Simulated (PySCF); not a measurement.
Gas-phase reaction: 2 GeH2Cl2 + C4H6 (butadiene) → GeCl4 + GeH2 + 2 C2H4

Computed with PySCF and rigid-rotor harmonic-oscillator thermochemistry at 1 bar. † marks an energy on the PBE0/def2-TZVP geometry and frequencies; other levels use their own. MP2 freezes the core. All species are closed-shell singlets. Ge: all electrons, no relativistic terms. GeH2: computed as isolated molecules; such fragments, hydroxides, amides, oligomers or adducts are transient or little studied in the gas. MP2 isn't extrapolated to the basis-set limit.

r2SCAN/def2-TZVP† gives ΔH°(298 K) = 195 kJ.

Problem. What do MP2/def2-TZVPP†, PBE0/def2-TZVP, PBE0/def2-QZVP† give?

Solution. MP2/def2-TZVPP†: 193 kJ; PBE0/def2-TZVP: 187 kJ; PBE0/def2-QZVP†: 188 kJ. For scale, ΔH°(298 K) is 195 kJ at this level, 165 kJ at ωB97M-V/def2-TZVP†, and runs from 136 to 225 kJ over the 20 levels computed.
